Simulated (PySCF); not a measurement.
Gas-phase reaction: 2 GeH3Cl + 4 GeF3 → 3 GeH2 + 3 GeF4 + 2 Cl

Energies from PySCF, thermal terms from the rigid-rotor harmonic-oscillator model, ideal gas at 1 bar. † marks an energy on the PBE0/def2-TZVP geometry and frequencies. MP2 and CCSD(T) freeze the core. Open shells (unrestricted): GeF3 (multiplicity 2), Cl (multiplicity 2); the rest are closed-shell singlets. Spin-orbit splitting is ignored; it lowers the true energy and changes the entropy of Cl. B3LYP is the form with VWN-RPA correlation. Ge: all electrons, no relativistic terms. GeF3, GeH2: computed as isolated molecules; such fragments, hydroxides, amides, oligomers or adducts are transient or little studied in the gas. MP2 isn't extrapolated to the basis-set limit. CCSD(T) isn't extrapolated to the basis-set limit.

CCSD(T)/def2-TZVPP† gives ΔH°(298 K) = 472 kJ.

Q: What do B3LYP/def2-TZVP†, CCSD(T)/def2-SVP†, MP2/def2-SVP† give?

A: B3LYP/def2-TZVP†: 518 kJ; CCSD(T)/def2-SVP†: 411 kJ; MP2/def2-SVP†: 484 kJ. For scale, ΔH°(298 K) is 472 kJ at this level, 532 kJ at ωB97M-V/def2-TZVP†, and runs from 392 to 737 kJ over the 20 levels computed.
